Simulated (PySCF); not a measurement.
Homolysis of single bonds, series Al NH2-H. Gas-phase values, no solvent. Strings in code marks are SMILES.

Level of theory: PBE-D3(BJ)/def2-TZVP // B3LYP-D3(BJ)/def2-TZVP run with PySCF. All candidates: neutral, multiplicity 2. 

```json
{
  "highest_occupied_spin_orbital": "-4.49 eV",
  "dipole_moment": "1.26 D"
}
```

Question: Say which member has these values.
(A) `[NH2]`
(B) `[NH2][Al][NH2]`
(C) `[AlH2]`
(D) `[NH2][AlH]`

Answer: D, `[NH2][AlH]`. The others give `[NH2][Al][NH2]`: -4.46 eV, 0.90 D; `[NH2]`: -7.05 eV, 1.90 D; `[AlH2]`: -4.64 eV, 0.39 D
